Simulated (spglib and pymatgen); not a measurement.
The cell below is in an arbitrary setting: basis, origin, orientation and order of atoms are not standard.

```
K2YF5
1.0
   10.70124     7.23926     6.54565
   10.70124     0.00000     6.54565
   10.70124    -7.23926     0.00000
F K Y
20 8 4
Direct
  0.99274   0.08099   0.34100
  0.86084   0.41507   0.63882
  0.04017   0.01599   0.60329
  0.29056   0.98535   0.63882
  0.64566   0.92807   0.49392
  0.51376   0.26215   0.79174
  0.94348   0.83243   0.79174
  0.64592   0.94214   0.20904
  0.53410   0.55396   0.59722
  0.56302   0.51071   0.34100
  0.86058   0.40100   0.92370
  0.88996   0.13577   0.95308
  0.20365   0.35251   0.26677
  0.09178   0.23213   0.15490
  0.30285   0.99063   0.86597
  0.61654   0.20737   0.17966
  0.41472   0.11101   0.97784
  0.46633   0.32715   0.52945
  0.97240   0.78918   0.53552
  0.21594   0.35779   0.49392
  0.95614   0.43390   0.27216
  0.55036   0.90924   0.86058
  0.11412   0.77592   0.93014
  0.88658   0.07302   0.20260
  0.39238   0.56722   0.20260
  0.04456   0.41504   0.86058
  0.61992   0.27012   0.93014
  0.46194   0.92810   0.27216
  0.56552   0.79398   0.62864
  0.94098   0.54916   0.50410
  0.07162   0.78788   0.63474
  0.43488   0.55526   0.49800
```

Task: Find the space group, the conventional cell and the occupied Wyckoff positions.

Result: Orthorhombic, point group mmm, Pearson symbol oP32; the primitive cell holds 32 atoms. Sites, in one of the equivalent choices of origin:

Space group Pnma (No. 62); a = 10.701 Å, b = 7.239 Å, c = 6.546 Å, α = 90.00°, β = 90.00°, γ = 90.00°

```json
[
 {"atom": "K", "site": "8d", "symmetry": "1", "x": "0.1710", "y": "0.0029", "z": "0.4652"},
 {"atom": "Y", "site": "4c", "symmetry": ".m.", "x": "0.0030", "y": "0.2500", "z": "0.9347"},
 {"atom": "F", "site": "8d", "symmetry": "1", "x": "0.4235", "y": "0.0351", "z": "0.3511"},
 {"atom": "F", "site": "4c", "symmetry": ".m.", "x": "0.1683", "y": "0.2500", "z": "0.1313"},
 {"atom": "F", "site": "4c", "symmetry": ".m.", "x": "0.0124", "y": "0.2500", "z": "0.6009"},
 {"atom": "F", "site": "4c", "symmetry": ".m.", "x": "0.1941", "y": "0.7500", "z": "0.1632"}
]
```

The structure is the DFT-relaxed one (GGA, GGA+U or r2SCAN) of Materials Project entry mp-17077. By spglib and pymatgen, symprec 0.01 Å.
